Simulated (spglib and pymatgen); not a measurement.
Simulated powder pattern, Fe Kα, λ = 1.93735 Å (kinematic, ideal powder, no thermal factors, no anomalous dispersion; the 14 strongest lines at most, above 1 %, up to 2θ = 90°):

```json
[
 {"2θ (°)": "25.16", "I/Imax (%)": "56"},
 {"2θ (°)": "30.42", "I/Imax (%)": "54"},
 {"2θ (°)": "36.47", "I/Imax (%)": "17"},
 {"2θ (°)": "39.87", "I/Imax (%)": "100"},
 {"2θ (°)": "40.69", "I/Imax (%)": "19"},
 {"2θ (°)": "50.97", "I/Imax (%)": "13"},
 {"2θ (°)": "51.64", "I/Imax (%)": "33"},
 {"2θ (°)": "54.06", "I/Imax (%)": "11"},
 {"2θ (°)": "61.13", "I/Imax (%)": "20"},
 {"2θ (°)": "63.30", "I/Imax (%)": "24"},
 {"2θ (°)": "67.93", "I/Imax (%)": "20"},
 {"2θ (°)": "69.24", "I/Imax (%)": "8.8"},
 {"2θ (°)": "75.32", "I/Imax (%)": "11"},
 {"2θ (°)": "77.48", "I/Imax (%)": "13"}
]
```

Task: To which candidate does the pattern belong?
A. CsEuCl3, Pnma (No. 62), a = 7.9642 Å, b = 11.2114 Å, c = 7.8479 Å, α = β = γ = 90.00°
B. Cs3Cr2I9, R-3c, hexagonal axes (No. 167), a = b = 13.9886 Å, c = 21.2529 Å, α = β = 90.00°, γ = 120.00°
C. Cs3NiCl5, I4/mcm (No. 140), a = b = 9.2681 Å, c = 15.0885 Å, α = β = γ = 90.00°
D. CsCrCl3, P6₃mc (No. 186), a = b = 7.3838 Å, c = 6.1907 Å, α = β = 90.00°, γ = 120.00°

Result: D, CsCrCl3, P6₃mc (No. 186), a = b = 7.3838 Å, c = 6.1907 Å, α = β = 90.00°, γ = 120.00°

Other candidates: Cs3Cr2I9, DFT-relaxed, Materials Project mp-541738; Cs3NiCl5, DFT-relaxed, Materials Project mp-1189297; CsEuCl3, DFT-relaxed, Materials Project mp-1213256.

Structure: Materials Project mp-610955, relaxed with DFT. Analysis: spglib and pymatgen, 0.01 Å.
